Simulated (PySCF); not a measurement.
Constitutional and geometric isomers with formula C2H3NO2. All species are isolated molecules in the gas phase. One relaxed conformer stands for each flexible species; it need not be the lowest. Strings in code marks are SMILES.

Quantity: electronic energy of isomers of C2H3NO2 relative to `O=CNC=O` (O–C–N–C torsion 0°, C–N–C–O torsion 0°), in eV.

A: `O=C/N=C/O` (O–C–N–C torsion 34°, N–C–O–H torsion 2°)
B: `C=NC(=O)O` (C–N–C–O torsion 65°, O–C–O–H torsion 0°)
C: `[H]/N=C/OC=O` (N–C–O–C torsion 180°, C–O–C–O torsion 0°)
D: `N#COCO`
E: `NC(O)=C=O`

Put the candidates in order of electronic energy of isomers of C2H3NO2 relative to `O=CNC=O` (O–C–N–C torsion 0°, C–N–C–O torsion 0°), lowest first, for PBE-D3(BJ)/def2-TZVP // PBE0-D4/def2-TZVP (PySCF).

B (0.346 eV), A (0.403 eV), C (0.54 eV), D (1.45 eV), E (1.60 eV)
